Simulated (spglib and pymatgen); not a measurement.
**Ca3GeN: one structure**

An unreduced description of a crystal follows.

```cif
data_Ca3GeN
_chemical_formula_sum 'Ca3 Ge1 N1'
_space_group_name_H-M_alt 'P 1'
_space_group_IT_number 1
_cell_length_a 6.79414
_cell_length_b 4.80418
_cell_length_c 4.80418
_cell_angle_alpha 90.000
_cell_angle_beta 45.000
_cell_angle_gamma 90.000
loop_
_space_group_symop_operation_xyz
  'x, y, z'
loop_
_atom_site_label
_atom_site_type_symbol
_atom_site_fract_x
_atom_site_fract_y
_atom_site_fract_z
_atom_site_occupancy
Ca1 Ca 0.94827 0.74030 0.82980 1
Ca2 Ca 0.94827 0.24030 0.32980 1
Ca3 Ca 0.44827 0.74030 0.82980 1
Ge1 Ge 0.44827 0.24030 0.32980 1
N1 N 0.94827 0.74030 0.32980 1
```

### Question
Find the space group, the conventional cell and the occupied Wyckoff positions.

### Answer
Cubic, point group m-3m, Pearson symbol cP5, anti-perovskite structure; the primitive cell holds 5 atoms. Sites, in one of the equivalent choices of origin:

Space group Pm-3m (No. 221); a = 4.804 Å, b = 4.804 Å, c = 4.804 Å, α = 90.00°, β = 90.00°, γ = 90.00°

```tsv
atom	site	symmetry	x	y	z
Ca	3c	4/mm.m	0.0000	0.5000	0.5000
Ge	1a	m-3m	0.0000	0.0000	0.0000
N	1b	m-3m	0.5000	0.5000	0.5000
```

Structure: Materials Project mp-11822, relaxed with DFT. Worked out with spglib and pymatgen to 0.01 Å.
